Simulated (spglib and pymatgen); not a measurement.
## PbS2 in I4/mcm

Space group I4/mcm (No. 140); a = 6.1499 Å, b = 6.1499 Å, c = 7.5532 Å, α = 90.00°, β = 90.00°, γ = 90.00°

```tsv
atom	site	symmetry	x	y	z
Pb	4a	422	0.0000	0.0000	0.2500
S	8h	m.2m	0.1190	0.3810	0.0000
```

### Question
Generate every atomic position in the conventional cell.

### Answer
12 atoms, in fractional coordinates:

```json
[
 {"atom": "Pb", "x": "0.0000", "y": "0.0000", "z": "0.2500"},
 {"atom": "Pb", "x": "0.0000", "y": "0.0000", "z": "0.7500"},
 {"atom": "Pb", "x": "0.5000", "y": "0.5000", "z": "0.2500"},
 {"atom": "Pb", "x": "0.5000", "y": "0.5000", "z": "0.7500"},
 {"atom": "S", "x": "0.1190", "y": "0.3810", "z": "0.0000"},
 {"atom": "S", "x": "0.1190", "y": "0.6190", "z": "0.5000"},
 {"atom": "S", "x": "0.3810", "y": "0.1190", "z": "0.5000"},
 {"atom": "S", "x": "0.3810", "y": "0.8810", "z": "0.0000"},
 {"atom": "S", "x": "0.6190", "y": "0.1190", "z": "0.0000"},
 {"atom": "S", "x": "0.6190", "y": "0.8810", "z": "0.5000"},
 {"atom": "S", "x": "0.8810", "y": "0.3810", "z": "0.5000"},
 {"atom": "S", "x": "0.8810", "y": "0.6190", "z": "0.0000"}
]
```

The structure is the DFT-relaxed one (GGA, GGA+U or r2SCAN) of Materials Project entry mp-1025039. By spglib and pymatgen, symprec 0.01 Å.
